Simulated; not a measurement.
Worked example: self-consistent single point of a (100) slab of MgF2 (cut from a parent of space group no. 136; 12 atoms in the cell) in the unnamed code.

Computed with PBE (plane waves, PAW; the unnamed code).

```yaml
crystal:
  lattice:
    - [4.59690, 0.00000, 0.00000]
    - [0.00000, 3.03475, 0.00000]
    - [0.00000, 0.00000, 22.70661]
  atoms:
    - { symbol: Mg, position: [0.00000, 0.00000, 0.44939] }
    - { symbol: Mg, position: [0.50000, 0.50000, 0.34816] }
    - { symbol: F, position: [0.30300, 0.00000, 0.30828] }
    - { symbol: F, position: [0.19700, 0.50000, 0.40951] }
    - { symbol: F, position: [0.80300, 0.50000, 0.48927] }
    - { symbol: F, position: [0.69700, 0.00000, 0.38804] }
    - { symbol: Mg, position: [0.00000, 0.00000, 0.65184] }
    - { symbol: Mg, position: [0.50000, 0.50000, 0.55061] }
    - { symbol: F, position: [0.30300, 0.00000, 0.51073] }
    - { symbol: F, position: [0.19700, 0.50000, 0.61196] }
    - { symbol: F, position: [0.80300, 0.50000, 0.69172] }
    - { symbol: F, position: [0.69700, 0.00000, 0.59049] }
```

Reference input (self-consistent single point, DFT, PBE, plane waves, default PAW files): basis.ecutwfc = 420 eV; kpoints.mp_grid.grid = 3 5 1; hamiltonian.xc = pbe; hamiltonian.pseudopotentials = {kind: paw} (the program's default PAW files); scf.occupations.method = fermi_dirac; scf.occupations.width = 0.05 eV. This run's input differs from it in these lines:

Input for the unnamed code:
```diff
@@ -20,3 +20,3 @@
 basis:
-  ecutwfc: 420.0 eV
+  ecutwfc: 210.0 eV
 kpoints:
```

Output, abridged:

```
SCF iter   1: F=—  HF=-14115.851051 eV  |F-HF|=—  |Δ(HF+E_count)|=         —  Δρ=1.28e-1  dr2=1.70e1  ethr=1.77e-3  ⟨swp⟩=6.5  Hψ=1449  notcnv=0  defer=15
all-band conjugate gradients solve this SCF's bands
preconditioner: auto → Resta (q_TF=auto, 2.236 Å⁻¹)
SCF iter   2: F=—  HF=-14109.622652 eV  |F-HF|=—  |Δ(HF+E_count)|=    6.23e0  Δρ=3.26e-2  dr2=1.03e0  ethr=1.77e-3  ⟨swp⟩=3.2  Hψ=837  notcnv=0  defer=29
   [... lines left out ...]
SCF iter   6: F=—  HF=-14109.521795 eV  |F-HF|=—  |Δ(HF+E_count)|=   7.21e-5  Δρ=1.08e-4  dr2=2.02e-5  ethr=4.73e-7  ⟨swp⟩=2.0  Hψ=586  notcnv=0  defer=31
SCF iter   7: F=—  HF=-14109.521958 eV  |F-HF|=—  |Δ(HF+E_count)|=   1.63e-4  Δρ=3.44e-5  dr2=2.15e-6  ethr=2.11e-8  ⟨swp⟩=2.8  Hψ=640  notcnv=0  defer=31
SCF iter   8: F=—  HF=-14109.521959 eV  |F-HF|=—  |Δ(HF+E_count)|=   9.14e-7  Δρ=1.59e-5  dr2=5.50e-7  ethr=2.24e-9  ⟨swp⟩=2.0  Hψ=475  notcnv=0  defer=31
SCF iter   9: F=-14109.521959 eV  HF=-14109.521959 eV  |F-HF|=1.15e-8  |Δ(HF+E_count)|=   3.09e-8  Δρ=2.91e-6  dr2=1.63e-8  ethr=1.04e-10  ⟨swp⟩=15.8  Hψ=1957  notcnv=0
SCF 1 converged in 9 iterations: F = -14109.521959 eV  dr2 = 1.63e-8
Free energy (F): -14109.521959 eV
Internal energy: -14109.521959 eV  (E = F + TS)
E sigma→0 (E₀):  -14109.521959 eV
Fermi energy:    -1.221438 eV
--- Forces (eV/Å), atoms counted from 1 ---
  atom   1  Mg     0.14225260    -0.00000000    -0.03265177
  atom   2  Mg    -1.41937441     0.00000000    -0.33174542
  atom   3  F      1.05929345    -0.00000000     0.23772964
  atom   4  F     -0.07719549     0.00000000     0.25979950
  atom   5  F      0.00290909    -0.00000000    -0.04872930
  atom   6  F      0.29197206    -0.00000000    -0.44971182
  atom   7  Mg    -1.41937441     0.00000000     0.33174542
  atom   8  Mg     0.14225260    -0.00000000     0.03265177
  atom   9  F      0.00290909    -0.00000000     0.04872930
   [... lines left out ...]
  atom  12  F     -0.07719549     0.00000000    -0.25979950
--- Stress (GPa, compression-positive) ---
       -0.127654       0.000000       0.000000
        0.000000      -1.588646       0.000000
        0.000000       0.000000       0.756293
  P = ⅓ Tr σ = -0.3200 GPa (-3.200 kbar)
  The stress holds the Pulay correction. Without it, at fixed plane waves, as pw.x and ABINIT print it: P = -133.7136 GPa
```

The run converged in 9 iterations. Against the reference run the free energy goes up by 5.92 eV/atom, the largest force goes from 1.318 to 1.458 eV/Å and the gap on the mesh goes from 6.061 to 5.922 eV.

The starting cell has typed, rounded lattice constants, without a prior relaxation at this level. The slab is cut from that crystal, and its faces are unrelaxed. Its lattice was rescaled by up to half a per cent. Spin polarisation is off, though cut faces can carry moments; a gap of a slab can lie between surface states. Forces in this geometry exceed 1 eV/Å. The cutoff lies below the one recommended for these files.
